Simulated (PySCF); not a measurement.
Gas-phase reaction: 5 WO2F2 + H2O → 2 WF5OH + 3 WO3

Computed with PySCF and rigid-rotor harmonic-oscillator thermochemistry at 1 bar. † marks an energy on the PBE0/def2-TZVP geometry and frequencies; other levels use their own. MP2 freezes the core. All species are closed-shell singlets. W: scalar-relativistic def2 core potential, no spin-orbit coupling. WO2F2, WF5OH: computed as isolated molecules; such fragments, hydroxides, amides, oligomers or adducts are transient or little studied in the gas. MP2 isn't extrapolated to the basis-set limit; its ΔH°(298 K) is 869.0 kJ in def2-SVP and 910.8 kJ in def2-TZVPP. The harmonic model lacks anharmonicity and excited electronic states, which grow with temperature; levels with a mode under 35 cm⁻¹ are left out. Soft modes under 120 cm⁻¹ make the harmonic entropy rough for WF5OH.

ΔH° and ΔS° at 298 K: MP2/def2-TZVPP† 911 kJ, -134 J/K; PBE/def2-SVP 700 kJ, -125 J/K; r2SCAN/def2-TZVP† 777 kJ, -134 J/K; LDA/def2-TZVP† 676 kJ, -134 J/K; ωB97M-V/def2-TZVP† 844 kJ, -134 J/K.

Task: With the heat capacities included, give log10 K (1 bar) at 600, 1000, 1400, 1600, 1800 K from MP2/def2-TZVPP†, PBE/def2-SVP, r2SCAN/def2-TZVP†, LDA/def2-TZVP†, ωB97M-V/def2-TZVP†.

Result: 
```tsv
T (K)	MP2/def2-TZVPP†	PBE/def2-SVP	r2SCAN/def2-TZVP†	LDA/def2-TZVP†	ωB97M-V/def2-TZVP†
600	-86.1	-67.3	-74.4	-65.7	-80.3
1000	-54.1	-42.6	-47.1	-41.8	-50.6
1400	-40.2	-31.9	-35.2	-31.5	-37.7
1600	-35.9	-28.5	-31.5	-28.2	-33.7
1800	-32.5	-25.9	-28.6	-25.6	-30.5
```
